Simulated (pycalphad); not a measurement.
Source of the numbers: pycalphad with the COST 507 light-alloy database (1999); pressure 1 atm. These are 1990s assessments: newer ones move some temperatures and phases. Phase fractions are per mole of atoms. Kinetics are ignored, which matters at the lower temperatures.

Question: Give the equilibrium state of Al-3.26Mn-0.34Fe (at.%) at 1025 K.

Answer: 
```
T = 1025.00 K, P = 101325 Pa, N = 1 mol of atoms
G = -47474 J/mol, H = 29143 J/mol, S = 74.75 J/(mol K)  (SER reference)
chemical potentials (J/mol): Al -44879, Mn -113267, Fe -152551
phase             fraction      x(Al)      x(Mn)      x(Fe)
LIQUID              0.9851     0.9665     0.0302     0.0033
AL4MN               0.0149     0.8000     0.1902     0.0098
```

Question: Give the equilibrium state of Al-3.26Mn-0.34Fe (at.%) at 500 K.

Answer: 
```
T = 500.00 K, P = 101325 Pa, N = 1 mol of atoms
G = -19312 J/mol, H = 636 J/mol, S = 39.90 J/(mol K)  (SER reference)
chemical potentials (J/mol): Al -15579, Mn -116020, Fe -150517
phase             fraction      x(Al)      x(Mn)      x(Fe)
FCC_A1              0.7480     1.0000   2.92e-06   1.45e-10
AL6MN               0.2520     0.8571     0.1294     0.0135
```

Database names, with the compositions (at.%) that they take in these runs: AL4MN: Al 80 Mn 19 Fe 1; AL6MN: Al 86 Mn 13 Fe 1. FCC_A1 is fcc.
